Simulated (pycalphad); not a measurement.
Computed with pycalphad from the COST 507 light-alloy database (1999), at 1 atm. No gas phase is included, though pure Zn would boil below 1300 K. The data set is of 1999 and partly superseded. Phase fractions are per mole of atoms.

Problem. Give the equilibrium state of Cu-12.76Zn (wt.%) at 1300 K.

Solution. 
```
T = 1300.00 K, P = 101325 Pa, N = 1 mol of atoms
G = -75777 J/mol, H = 29275 J/mol, S = 80.81 J/(mol K)  (SER reference)
chemical potentials (J/mol): Cu -68660, Zn -125820
phase             fraction      x(Cu)      x(Zn)
FCC_A1              0.5978     0.8883     0.1117
LIQUID              0.4022     0.8565     0.1435
```

FCC_A1 is fcc.
